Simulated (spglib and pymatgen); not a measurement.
```cif
data_Cl20Co4Tl12
_chemical_formula_sum 'Tl12 Co4 Cl20'
_space_group_name_H-M_alt 'I4/mcm'
_space_group_IT_number 140
_space_group_name_Hall '-I 4 2c'
_cell_length_a 8.39877
_cell_length_b 8.39877
_cell_length_c 14.41735
_cell_angle_alpha 90.000
_cell_angle_beta 90.000
_cell_angle_gamma 90.000
loop_
_atom_site_label
_atom_site_type_symbol
_atom_site_symmetry_multiplicity
_atom_site_Wyckoff_symbol
_atom_site_fract_x
_atom_site_fract_y
_atom_site_fract_z
_atom_site_occupancy
Tl1 Tl 4 a 0.00000 0.00000 0.25000 1
Tl2 Tl 8 h 0.15966 0.34034 0.00000 1
Co1 Co 4 b 0.00000 0.50000 0.25000 1
Cl1 Cl 4 c 0.00000 0.00000 0.00000 1
Cl2 Cl 16 l 0.34955 0.15045 0.15523 1
```

### Question
With the formal charges Tl +1, Co +2, Cl -1, give the electrostatic site potentials and the Ewald energy per formula unit.

### Answer
Ewald energy -51.18 eV per Tl3CoCl5 (-4938 kJ/mol). Potentials: Tl (4a) -7.69 V, Tl (8h) -8.05 V, Co (4b) -16.97 V, Cl (4c) 6.44 V, Cl (16l) 9.55 V (zero of potential: the cell average). This is the point-charge term alone, without repulsion, polarisation or covalency.

Coordinates from mp-27333 of the Materials Project (computed, not measured). By spglib and pymatgen, symprec 0.01 Å.
